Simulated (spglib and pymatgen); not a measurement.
```cif
data_Cl4O12Sr4V4
_chemical_formula_sum 'Sr4 V4 Cl4 O12'
_space_group_name_H-M_alt 'Pnma'
_space_group_IT_number 62
_space_group_name_Hall '-P 2ac 2n'
_cell_length_a 10.24581
_cell_length_b 5.33427
_cell_length_c 7.08569
_cell_angle_alpha 90.000
_cell_angle_beta 90.000
_cell_angle_gamma 90.000
loop_
_atom_site_label
_atom_site_type_symbol
_atom_site_symmetry_multiplicity
_atom_site_Wyckoff_symbol
_atom_site_fract_x
_atom_site_fract_y
_atom_site_fract_z
_atom_site_occupancy
Sr1 Sr 4 c 0.18874 0.25000 0.09696 1
V1 V 4 c 0.03767 0.25000 0.55817 1
Cl1 Cl 4 c 0.39185 0.25000 0.43266 1
O1 O 4 c 0.13862 0.25000 0.73864 1
O2 O 8 d 0.09974 0.50600 0.40411 1
```

Q: How many optical modes are there at Γ, of which symmetry, and which show in IR and Raman spectra?

A: Point group mmm, 24 atoms in the primitive cell, 72 modes. Γ = 11Ag + 7B1g + 11B2g + 7B3g + 7Au + 11B1u + 7B2u + 11B3u. Acoustic: B1u + B2u + B3u. IR active: 10B1u + 6B2u + 10B3u. Raman active: 11Ag + 7B1g + 11B2g + 7B3g. Silent: 7Au. (Labels as in phonopy's character tables, standard setting.)

Structure: Materials Project mp-558871, relaxed with DFT. By spglib and pymatgen, symprec 0.01 Å.
